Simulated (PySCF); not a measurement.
Gas-phase reaction: 2 CH3CCl3 ⇌ CH2Cl2 + 2 Cl2 + C3H4 (allene)

Computed with PySCF and rigid-rotor harmonic-oscillator thermochemistry at 1 bar. † marks an energy on the PBE0/def2-TZVP geometry and frequencies; other levels use their own. CCSD(T) freezes the core. All species are closed-shell singlets. CCSD(T) isn't extrapolated to the basis-set limit.

ωB97X-V/def2-TZVP† gives ΔH°(298 K) = 404 kJ.

### Question
What do PBE0/def2-SVP†, PBE/def2-SVP, CCSD(T)/def2-SVP† give?

### Answer
PBE0/def2-SVP†: 439 kJ; PBE/def2-SVP: 409 kJ; CCSD(T)/def2-SVP†: 431 kJ. For scale, ΔH°(298 K) is 404 kJ at this level, 386 kJ at ωB97M-V/def2-TZVP†, and runs from 267 to 485 kJ over the 20 levels computed.
